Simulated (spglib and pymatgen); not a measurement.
Space group P4/nmm, origin choice 1 (No. 129); a = 3.9743 Å, b = 3.9743 Å, c = 15.6044 Å, α = 90.00°, β = 90.00°, γ = 90.00°

| atom | site | symmetry | x | y | z |
|---|---|---|---|---|---|
| Sr | 2c | 4mm | 0.0000 | 0.5000 | 0.3178 |
| Sr | 2c | 4mm | 0.0000 | 0.5000 | 0.0888 |
| Fe | 2c | 4mm | 0.5000 | 0.0000 | 0.1920 |
| Br | 2c | 4mm | 0.5000 | 0.0000 | 0.4092 |
| O | 2c | 4mm | 0.5000 | 0.0000 | 0.0694 |
| O | 4f | 2mm. | 0.0000 | 0.0000 | 0.2134 |

In the conventional cell, repeated periodically, the O atom at (0.5000, 0.0000, 0.0694) of the first cell is replaced by Sc; no atom relaxes.

Q: What space group results, and how do the sites split?

A: Tetragonal, point group 4mm (order 8, from 16), Pearson symbol tP14. (No energy is implied.) Sites in one of the equivalent settings:

Space group P4mm (No. 99); a = 3.9743 Å, b = 3.9743 Å, c = 15.6044 Å, α = 90.00°, β = 90.00°, γ = 90.00°

```json
[
 {"atom": "Sr", "site": "1b", "symmetry": "4mm", "x": "0.5000", "y": "0.5000", "z": "0.6822"},
 {"atom": "Sr", "site": "1a", "symmetry": "4mm", "x": "0.0000", "y": "0.0000", "z": "0.3178"},
 {"atom": "Sr", "site": "1a", "symmetry": "4mm", "x": "0.0000", "y": "0.0000", "z": "0.0888"},
 {"atom": "Sr", "site": "1b", "symmetry": "4mm", "x": "0.5000", "y": "0.5000", "z": "0.9112"},
 {"atom": "Fe", "site": "1a", "symmetry": "4mm", "x": "0.0000", "y": "0.0000", "z": "0.8080"},
 {"atom": "Fe", "site": "1b", "symmetry": "4mm", "x": "0.5000", "y": "0.5000", "z": "0.1920"},
 {"atom": "Br", "site": "1b", "symmetry": "4mm", "x": "0.5000", "y": "0.5000", "z": "0.4092"},
 {"atom": "Br", "site": "1a", "symmetry": "4mm", "x": "0.0000", "y": "0.0000", "z": "0.5908"},
 {"atom": "Sc", "site": "1b", "symmetry": "4mm", "x": "0.5000", "y": "0.5000", "z": "0.0694"},
 {"atom": "O", "site": "1a", "symmetry": "4mm", "x": "0.0000", "y": "0.0000", "z": "0.9306"},
 {"atom": "O", "site": "2c", "symmetry": "2mm.", "x": "0.0000", "y": "0.5000", "z": "0.7866"},
 {"atom": "O", "site": "2c", "symmetry": "2mm.", "x": "0.0000", "y": "0.5000", "z": "0.2134"}
]
```

Coordinates from mp-556507 of the Materials Project (computed, not measured). Analysis: spglib and pymatgen, 0.01 Å.
